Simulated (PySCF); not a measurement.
PySCF input for Si(H)2(vinyl)2 (C4H8Si), SMILES C=C[SiH2]C=C, ωB97X-D3(BJ)/def2-SVP. 

```python
import numpy as np
from pyscf import gto, scf, dft
from pyscf.geomopt import geometric_solver

mol = gto.M(
    atom='''
    Si    0.11898178   -0.36919587    0.61048968
    C    -1.54999788   -0.14959407   -0.23946351
    C    -2.60191304    0.45004008    0.29445630
    C     1.41885067    0.53658837   -0.41243386
    C     2.47193555   -0.03054445   -0.97844790
    H     0.06923627    0.20988530    1.95921118
    H     0.44766695   -1.79894514    0.67734533
    H    -1.64521080   -0.54488896   -1.24489943
    H    -3.54148229    0.55831136   -0.22741883
    H    -2.57172674    0.86355593    1.28972784
    H     1.28377420    1.60439068   -0.54406713
    H     3.19490282    0.52454244   -1.55824151
    H     2.66384285   -1.08704901   -0.88317929
    ''',
    basis='def2-SVP',
    charge=0,
    spin=0,
    max_memory=1600,
    verbose=3,
)
mf = dft.RKS(mol, xc='wb97x-d3bj').density_fit(auxbasis='def2-universal-jkfit')
mf.grids.level = 3
mf.conv_tol = 1e-9
mf.max_cycle = 100
mf.kernel()
grad = mf.nuc_grad_method()
grad.grid_response = mol.nao <= 150
conv, mol_eq = geometric_solver.kernel(grad, convergence_set='GAU_TIGHT', maxsteps=100)
print(mol_eq.tostring(format='xyz'))
mf.reset(mol_eq)
mf.kernel()
```

Program output:

```
converged SCF energy = -446.585471788004
[banner and settings of the optimiser left out]
Geometry optimization cycle 1
Cartesian coordinates (Angstrom)
 Atom        New coordinates             dX        dY        dZ
  Si   0.118982  -0.369196   0.610490    0.000000  0.000000  0.000000
   C  -1.549998  -0.149594  -0.239464    0.000000  0.000000  0.000000
   C  -2.601913   0.450040   0.294456    0.000000  0.000000  0.000000
   C   1.418851   0.536588  -0.412434    0.000000  0.000000  0.000000
   C   2.471936  -0.030544  -0.978448    0.000000  0.000000  0.000000
   H   0.069236   0.209885   1.959211    0.000000  0.000000 -0.000000
   H   0.447667  -1.798945   0.677345    0.000000  0.000000  0.000000
   H  -1.645211  -0.544889  -1.244899    0.000000  0.000000  0.000000
   H  -3.541482   0.558311  -0.227419    0.000000  0.000000  0.000000
   H  -2.571727   0.863556   1.289728    0.000000  0.000000  0.000000
   H   1.283774   1.604391  -0.544067    0.000000  0.000000  0.000000
   H   3.194903   0.524542  -1.558242    0.000000  0.000000  0.000000
   H   2.663843  -1.087049  -0.883179   -0.000000  0.000000  0.000000

WARN: Mole.unit (angstrom) is changed to Bohr

converged SCF energy = -446.585471788005
--------------- DFRKS_Scanner gradients ---------------
         x                y                z
0 Si     0.0031742675    -0.0097157430     0.0161728026
1 C    -0.0172171278     0.0063249052    -0.0039416186
2 C     0.0043023386    -0.0029422127    -0.0031382780
3 C     0.0142023001     0.0033581639    -0.0118715493
4 C    -0.0046496911     0.0032745917     0.0022112947
5 H     0.0019251397    -0.0028780771    -0.0089408584
6 H    -0.0038642847     0.0087517419    -0.0008622722
7 H     0.0007002751     0.0037898348     0.0099141732
8 H     0.0100329052    -0.0009290605     0.0068333649
9 H    -0.0004496365    -0.0052703720    -0.0130201306
10 H     0.0016251985    -0.0105846799     0.0013342015
11 H    -0.0073350823    -0.0070903285     0.0065871783
[...]
2 C    -0.0000058035    -0.0000032628    -0.0000054262
3 C     0.0000151442     0.0000077005    -0.0000090752
4 C    -0.0000010678    -0.0000127218     0.0000069943
5 H     0.0000025925     0.0000006193    -0.0000010944
6 H    -0.0000024067    -0.0000010706     0.0000010593
7 H     0.0000048965     0.0000005848     0.0000007842
8 H    -0.0000000247     0.0000004296     0.0000056421
9 H     0.0000054173    -0.0000006194    -0.0000055729
10 H    -0.0000075372     0.0000013596     0.0000022563
11 H    -0.0000052546     0.0000043915     0.0000040967
12 H    -0.0000041434    -0.0000008780    -0.0000004977
----------------------------------------------
cycle 13: E = -446.588270463  dE = -3.58145e-08  norm(grad) = 3.3081e-05
Step   12 : Displace = 3.839e-04/8.062e-04 (rms/max) Trust = 1.717e-01 (+) Grad = 9.175e-06/1.926e-05 (rms/max) E (change) = -446.5882704631 (-3.581e-08) Quality = 1.009
Hessian Eigenvalues: 1.77455e-03 1.36561e-02 2.29453e-02 ... 4.42381e-01 6.16793e-01 6.37819e-01

Geometry optimization cycle 14
Cartesian coordinates (Angstrom)
 Atom        New coordinates             dX        dY        dZ
  Si   0.106857  -0.325073   0.545963   -0.000005 -0.000183  0.000142
   C  -1.570209  -0.146285  -0.269851    0.000037 -0.000197  0.000055
   C  -2.619620   0.423971   0.334478    0.000128  0.000147 -0.000103
   C   1.434149   0.566843  -0.430170   -0.000099 -0.000057  0.000120
   C   2.500233  -0.053593  -0.949959   -0.000072  0.000133 -0.000064
   H  -0.008832   0.237802   1.926017   -0.000102 -0.000248  0.000162
   H   0.508256  -1.762638   0.629895    0.000124 -0.000147  0.000098
   H  -1.702913  -0.514656  -1.296771   -0.000012 -0.000350  0.000115
   H  -3.593406   0.528989  -0.159634    0.000200  0.000273 -0.000227
   H  -2.552712   0.813606   1.357971    0.000093  0.000292 -0.000151
   H   1.333629   1.648443  -0.597219   -0.000208 -0.000067  0.000127
   H   3.264960   0.481320  -1.526580   -0.000230  0.000244 -0.000177
   H   2.658475  -1.131632  -0.821034    0.000147  0.000159 -0.000098
converged SCF energy = -446.588270468953
--------------- DFRKS_Scanner gradients ---------------
         x                y                z
0 Si    -0.0000016392     0.0000026321    -0.0000016140
1 C    -0.0000005929    -0.0000014491     0.0000003005
2 C    -0.0000010342     0.0000015173    -0.0000013673
3 C     0.0000014574     0.0000018036    -0.0000003710
4 C     0.0000020478    -0.0000036116    -0.0000004149
5 H     0.0000011032    -0.0000009613     0.0000003136
6 H    -0.0000009503     0.0000004656     0.0000004162
7 H     0.0000012712    -0.0000010352     0.0000004336
8 H    -0.0000006636     0.0000013295     0.0000014985
9 H     0.0000019128    -0.0000002364    -0.0000005511
10 H    -0.0000011609    -0.0000009575     0.0000003363
11 H    -0.0000010073     0.0000018215     0.0000000129
12 H    -0.0000007502    -0.0000013113     0.0000010017
----------------------------------------------
cycle 14: E = -446.588270469  dE = -5.83321e-09  norm(grad) = 8.23428e-06
Step   13 : Displace = 2.801e-04/4.353e-04 (rms/max) Trust = 2.429e-01 (+) Grad = 2.284e-06/4.172e-06 (rms/max) E (change) = -446.5882704690 (-5.833e-09) Quality = 1.149
Hessian Eigenvalues: 2.34190e-03 1.27137e-02 2.26547e-02 ... 4.24978e-01 6.16269e-01 6.38066e-01

Geometry optimization cycle 15
Cartesian coordinates (Angstrom)
 Atom        New coordinates             dX        dY        dZ
  Si   0.106898  -0.324993   0.546003    0.000040  0.000080  0.000040
   C  -1.570149  -0.146194  -0.269854    0.000060  0.000091 -0.000002
   C  -2.619694   0.423778   0.334513   -0.000074 -0.000193  0.000035
   C   1.434172   0.566909  -0.430168    0.000023  0.000066  0.000002
   C   2.500229  -0.053561  -0.949974   -0.000004  0.000032 -0.000016
   H  -0.008835   0.237888   1.926052   -0.000004  0.000085  0.000035
   H   0.508329  -1.762549   0.629964    0.000074  0.000089  0.000069
   H  -1.702753  -0.514309  -1.296879    0.000160  0.000347 -0.000107
   H  -3.593423   0.528770  -0.159718   -0.000017 -0.000220 -0.000084
   H  -2.552986   0.813176   1.358111   -0.000274 -0.000429  0.000140
   H   1.333665   1.648501  -0.597284    0.000035  0.000058 -0.000064
   H   3.264956   0.481274  -1.526668   -0.000004 -0.000046 -0.000088
   H   2.658462  -1.131594  -0.820992   -0.000013  0.000038  0.000041
converged SCF energy = -446.588270469636
--------------- DFRKS_Scanner gradients ---------------
         x                y                z
0 Si     0.0000006830     0.0000006928    -0.0000026519
1 C     0.0000023210     0.0000001442    -0.0000009581
2 C    -0.0000012456     0.0000009413     0.0000014920
3 C    -0.0000021031    -0.0000007087     0.0000019719
4 C    -0.0000000747     0.0000023218    -0.0000006987
5 H    -0.0000000524    -0.0000007780     0.0000005857
6 H     0.0000001324    -0.0000001324     0.0000010669
7 H    -0.0000010639     0.0000012886     0.0000005377
8 H     0.0000001295     0.0000001179    -0.0000016512
9 H    -0.0000006853    -0.0000004543     0.0000016618
10 H     0.0000007363    -0.0000010753    -0.0000011607
11 H     0.0000011878    -0.0000022363    -0.0000008872
12 H     0.0000000266    -0.0000001078     0.0000006846
----------------------------------------------
cycle 15: E = -446.58827047  dE = -6.83087e-10  norm(grad) = 7.4695e-06
Step   14 : Displace = 2.014e-04/4.311e-04 (rms/max) Trust = 3.000e-01 (+) Grad = 2.072e-06/2.969e-06 (rms/max) E (change) = -446.5882704696 (-6.831e-10) Quality = 0.426
Hessian Eigenvalues: 3.97426e-03 1.27539e-02 2.15517e-02 ... 4.25033e-01 6.16274e-01 6.38630e-01

Geometry optimization cycle 16
Cartesian coordinates (Angstrom)
 Atom        New coordinates             dX        dY        dZ
  Si   0.106897  -0.325060   0.546020   -0.000001 -0.000067  0.000017
   C  -1.570156  -0.146291  -0.269833   -0.000007 -0.000097  0.000021
   C  -2.619656   0.423829   0.334469    0.000038  0.000051 -0.000045
   C   1.434143   0.566910  -0.430130   -0.000029  0.000001  0.000038
   C   2.500212  -0.053502  -0.949979   -0.000017  0.000059 -0.000004
   H  -0.008841   0.237807   1.926074   -0.000005 -0.000081  0.000022
   H   0.508357  -1.762610   0.629937    0.000028 -0.000061 -0.000027
   H  -1.702792  -0.514550  -1.296803   -0.000040 -0.000242  0.000076
   H  -3.593392   0.528802  -0.159751    0.000031  0.000032 -0.000034
   H  -2.552899   0.813389   1.358000    0.000086  0.000213 -0.000110
   H   1.333606   1.648511  -0.597180   -0.000058  0.000010  0.000104
   H   3.264918   0.481399  -1.526638   -0.000038  0.000125  0.000030
   H   2.658473  -1.131539  -0.821078    0.000012  0.000054 -0.000086
converged SCF energy = -446.588270470376
--------------- DFRKS_Scanner gradients ---------------
         x                y                z
0 Si     0.0000001725    -0.0000002491    -0.0000008070
1 C    -0.0000000126     0.0000000400     0.0000007175
2 C     0.0000000445     0.0000010803     0.0000003285
3 C    -0.0000001739    -0.0000015067     0.0000002767
4 C     0.0000003890     0.0000009834     0.0000002300
5 H     0.0000000600    -0.0000001985     0.0000005492
6 H     0.0000000432    -0.0000004420     0.0000002949
7 H    -0.0000008643     0.0000001500     0.0000001959
8 H     0.0000004793    -0.0000003178    -0.0000004764
9 H    -0.0000001287     0.0000013034    -0.0000000948
10 H     0.0000002316     0.0000003152    -0.0000011091
11 H     0.0000001739    -0.0000017247     0.0000004127
12 H    -0.0000003996     0.0000005660    -0.0000005164
----------------------------------------------
cycle 16: E = -446.58827047  dE = -7.40044e-10  norm(grad) = 3.88696e-06
Step   15 : Displace = 1.275e-04/2.714e-04 (rms/max) Trust = 3.000e-01 (=) Grad = 1.078e-06/1.782e-06 (rms/max) E (change) = -446.5882704704 (-7.400e-10) Quality = 0.811
Hessian Eigenvalues: 5.93019e-03 1.38999e-02 1.94886e-02 ... 4.25594e-01 6.16218e-01 6.37755e-01

Geometry optimization cycle 17
Cartesian coordinates (Angstrom)
 Atom        New coordinates             dX        dY        dZ
  Si   0.106895  -0.325057   0.546038   -0.000002  0.000002  0.000018
   C  -1.570140  -0.146327  -0.269859    0.000016 -0.000036 -0.000026
   C  -2.619658   0.423743   0.334455   -0.000003 -0.000086 -0.000014
   C   1.434131   0.566932  -0.430109   -0.000012  0.000023  0.000021
   C   2.500214  -0.053437  -0.949979    0.000002  0.000065 -0.000000
   H  -0.008879   0.237824   1.926082   -0.000038  0.000017  0.000008
   H   0.508382  -1.762598   0.629969    0.000025  0.000012  0.000032
   H  -1.702737  -0.514553  -1.296847    0.000056 -0.000003 -0.000044
   H  -3.593399   0.528727  -0.159753   -0.000008 -0.000076 -0.000001
   H  -2.552909   0.813262   1.358002   -0.000010 -0.000127  0.000002
   H   1.333563   1.648531  -0.597151   -0.000043  0.000021  0.000029
   H   3.264882   0.481517  -1.526641   -0.000036  0.000118 -0.000004
   H   2.658526  -1.131470  -0.821100    0.000052  0.000069 -0.000022
converged SCF energy = -446.5882704709
--------------- DFRKS_Scanner gradients ---------------
         x                y                z
0 Si    -0.0000016402     0.0000003309     0.0000025343
1 C    -0.0000008316     0.0000012433     0.0000002168
2 C    -0.0000003389    -0.0000001683     0.0000009802
3 C     0.0000011186    -0.0000030153    -0.0000006992
4 C     0.0000028529    -0.0000015091    -0.0000006479
5 H     0.0000000367     0.0000002028     0.0000008867
6 H    -0.0000000549    -0.0000001799    -0.0000002789
7 H     0.0000000263    -0.0000001211    -0.0000021119
8 H     0.0000011257     0.0000005518     0.0000010876
9 H    -0.0000000222     0.0000001184    -0.0000011292
10 H    -0.0000001146     0.0000017776    -0.0000014170
11 H    -0.0000018286    -0.0000007858     0.0000011370
12 H    -0.0000003354     0.0000015560    -0.0000005566
----------------------------------------------
cycle 17: E = -446.588270471  dE = -5.23983e-10  norm(grad) = 7.55105e-06
Step   16 : Displace = 3.469e-05/5.621e-05 (rms/max) Trust = 3.000e-01 (=) Grad = 2.094e-06/3.292e-06 (rms/max) E (change) = -446.5882704709 (-5.240e-10) Quality = 1.092
Hessian Eigenvalues: 5.93019e-03 1.38999e-02 1.94886e-02 ... 4.25594e-01 6.16218e-01 6.37755e-01
Converged! =D

13
XYZ from PySCF
Si          0.10689502       -0.32505748        0.54603834
C          -1.57013976       -0.14632736       -0.26985910
C          -2.61965843        0.42374309        0.33445505
C           1.43413074        0.56693239       -0.43010884
C           2.50021419       -0.05343656       -0.94997895
H          -0.00887908        0.23782370        1.92608223
H           0.50838191       -1.76259806        0.62996922
H          -1.70273657       -0.51455340       -1.29684662
H          -3.59339950        0.52872656       -0.15975251
H          -2.55290917        0.81326218        1.35800234
H           1.33356311        1.64853116       -0.59715074
H           3.26488228        0.48151749       -1.52664150
H           2.65852572       -1.13147025       -0.82109995
converged SCF energy = -446.58827047098
```

The run converged.
